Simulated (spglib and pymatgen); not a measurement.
## Nb₂CrB₂ in P4/mbm

Space group P4/mbm (No. 127); a = b = 5.9541 Å, c = 3.2563 Å, α = β = γ = 90.00°

```json
[
 {"atom": "Nb", "site": "4h", "symmetry": "m.2m", "x": "0.3191", "y": "0.1809", "z": "0.5000"},
 {"atom": "Cr", "site": "2a", "symmetry": "4/m..", "x": "0.0000", "y": "0.0000", "z": "0.0000"},
 {"atom": "B", "site": "4g", "symmetry": "m.2m", "x": "0.1100", "y": "0.3900", "z": "0.0000"}
]
```

### Question
Generate every atomic position in the conventional cell.

### Answer
10 atoms, in fractional coordinates:

| atom | x | y | z |
|---|---|---|---|
| Nb | 0.1809 | 0.6809 | 0.5000 |
| Nb | 0.3191 | 0.1809 | 0.5000 |
| Nb | 0.6809 | 0.8191 | 0.5000 |
| Nb | 0.8191 | 0.3191 | 0.5000 |
| Cr | 0.0000 | 0.0000 | 0.0000 |
| Cr | 0.5000 | 0.5000 | 0.0000 |
| B | 0.1100 | 0.3900 | 0.0000 |
| B | 0.3900 | 0.8900 | 0.0000 |
| B | 0.6100 | 0.1100 | 0.0000 |
| B | 0.8900 | 0.6100 | 0.0000 |

The structure is the DFT-relaxed one (GGA, GGA+U or r2SCAN) of Materials Project entry mp-1079560. By spglib and pymatgen, symprec 0.01 Å.
